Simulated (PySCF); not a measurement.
Homolysis of single bonds, series SiF3-X. All species are isolated molecules in the gas phase. One relaxed conformer stands for each flexible species; it need not be the lowest. Strings in code marks are SMILES.

A: whole molecule (`F[SiH](F)F`)
B: radical fragment (`[CH3]`)
C: whole molecule (`C[Si](F)(F)F`)
D: whole molecule (`F[Si](F)(F)Cl`)

Question: Order them by dipole moment (lowest first) at the level r2SCAN-D4/def2-TZVP (PySCF).

Answer: B (0.00 D), D (0.60 D), A (1.25 D), C (2.35 D)
